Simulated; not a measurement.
Potential energy curve for HF, singlet.

Methods: RHF/def2-SVP; RMP2 = MP2 on RHF/def2-SVP, frozen core run with an electronic-structure code; UHF/def2-SVP; UMP2 = MP2 on UHF/def2-SVP, frozen core; UCCSD = CCSD on UHF/def2-SVP, frozen core; UCCSD(T) = CCSD(T) on UHF/def2-SVP, frozen core; CASSCF(8,5)/def2-SVP; MRCISD+Q = FIC MRCISD+Q on CASSCF(8,5)/def2-SVP, frozen core; NEVPT2 = SC NEVPT2 on CASSCF(8,5)/def2-SVP, frozen core; NEVPT4(SD) = FIC NEVPT4(SD) on CASSCF(8,5)/def2-SVP, frozen core; RKS-B3LYP = restricted B3LYP/def2-SVP; UKS-B3LYP = unrestricted B3LYP/def2-SVP run with an electronic-structure code; RKS-PBE0 = restricted PBE0/def2-SVP; UKS-PBE0 = unrestricted PBE0/def2-SVP run with an electronic-structure code; RKS-PBE = restricted PBE/def2-SVP run with an electronic-structure code; UKS-PBE = unrestricted PBE/def2-SVP run with an electronic-structure code; FCI = full CI/def2-SVP, frozen core.

All curves are set to zero at 0.92 Å and compared with full CI in the same basis at 0.92, 0.95, 0.96, 1.03, 1.08, 1.14, 1.25, 1.40, 1.48, 1.65, 1.85, 2.02, 2.28, 2.48, 2.75, 3.23, 3.63 Å.

Problem. Order the methods by the spread of their error (largest minus smallest) over these points.

Solution. NEVPT4(SD) has the smallest spread and RHF the largest. In order (kJ/mol): NEVPT4(SD) 4.09, MRCISD+Q 5.22, UCCSD(T) 17.08, NEVPT2 19.81, UKS-PBE0 20.73, UKS-B3LYP 23.60, UCCSD 27.40, UKS-PBE 46.26, CASSCF(8,5) 74.69, UMP2 104.37, RMP2 112.11, UHF 196.73, RKS-PBE 196.90, RKS-B3LYP 258.04, RKS-PBE0 288.16, RHF 549.91.

Errors against full CI at some of the points (kJ/mol):

```csv
method,1.14 Å,1.40 Å,1.85 Å,2.28 Å,3.63 Å
NEVPT4(SD),0.6,2.1,2.3,-0.1,-1.1
MRCISD+Q,0.9,2.4,2.0,-0.9,-2.2
UCCSD(T),0.5,3.1,12.1,12.1,-0.7
NEVPT2,0.6,6.7,17.4,19.3,19.4
UKS-PBE0,-0.6,6.0,14.4,4.6,9.0
UKS-B3LYP,-6.7,-7.0,4.2,1.9,15.2
UCCSD,2.0,7.6,24.3,11.5,-3.1
UKS-PBE,-15.7,-26.2,-10.9,-4.6,20.0
"CASSCF(8,5)",-4.5,-19.0,-51.8,-68.7,-74.7
UMP2,2.3,81.8,74.9,30.4,12.7
RMP2,2.3,11.6,51.6,99.1,0.8
UHF,27.5,48.7,-66.3,-126.4,-148.0
RKS-PBE,-15.7,-26.2,-3.3,55.4,170.7
RKS-B3LYP,-6.7,-7.0,32.4,105.2,249.6
RKS-PBE0,-0.6,6.0,54.8,134.0,287.5
RHF,27.5,65.9,166.4,291.8,549.9
```

The restricted form behind RHF, RMP2, RKS-B3LYP, RKS-PBE0, RKS-PBE keeps the bonding electrons paired and can't separate into open-shell fragments. The T1 diagnostic of CCSD on the restricted reference of RMP2 exceeds 0.045 at 1.85 to 3.63 Å. The unrestricted determinant behind UHF, UMP2, UCCSD, UCCSD(T) is spin-contaminated at 1.40 to 3.63 Å (<S²> up to 1.0, against 0.00 for a pure singlet). The unrestricted determinant behind UKS-B3LYP, UKS-PBE0 is spin-contaminated at 1.65 to 3.63 Å (<S²> up to 1.0, against 0.00 for a pure singlet). The unrestricted determinant behind UKS-PBE is spin-contaminated at 1.85 to 3.63 Å (<S²> up to 0.9, against 0.00 for a pure singlet).
